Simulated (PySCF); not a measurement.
Gas-phase reaction: B2H6 + 2 Cl2 = 2 BHCl2 + 4 H

Computed with PySCF and rigid-rotor harmonic-oscillator thermochemistry at 1 bar. † marks an energy on the PBE0/def2-TZVP geometry and frequencies; other levels use their own. MP2 and CCSD(T) freeze the core. 6-31G* has spherical d functions here. Open shells (unrestricted): H (multiplicity 2); the rest are closed-shell singlets. B3LYP is the form with VWN-RPA correlation. MP2 isn't extrapolated to the basis-set limit; its ΔH°(298 K) is 122.7 kJ in def2-SVP and 236.2 kJ in def2-TZVPP. CCSD(T) isn't extrapolated to the basis-set limit; its ΔH°(298 K) is 200.2 kJ in def2-SVP and 308.8 kJ in def2-TZVPP. The harmonic model lacks anharmonicity and excited electronic states, which grow with temperature; levels with a mode under 35 cm⁻¹ are left out.

```tsv
level	ΔE electronic, kJ	ΔH°(298 K), kJ	ΔS°(298 K), J/K	ΔG°(2000 K), kJ
B3LYP/6-31G*	382	306	316	-408
CCSD(T)/def2-SVP†	276	200	317	-516
CCSD(T)/def2-TZVPP†	385	309	317	-407
HF/6-31G*	79	-2	318	-724
M06-2X/def2-TZVP†	393	318	317	-398
MP2/def2-SVP†	198	123	317	-593
MP2/def2-TZVPP†	312	236	317	-480
PBE/def2-SVP	325	255	313	-447
PBE0/def2-QZVP†	393	317	317	-399
PBE0/def2-SVP†	306	230	317	-486
r2SCAN/def2-TZVP†	383	307	317	-409
```
ΔH° is lowest at HF/6-31G* and highest at M06-2X/def2-TZVP†. No reference value is set beside these.
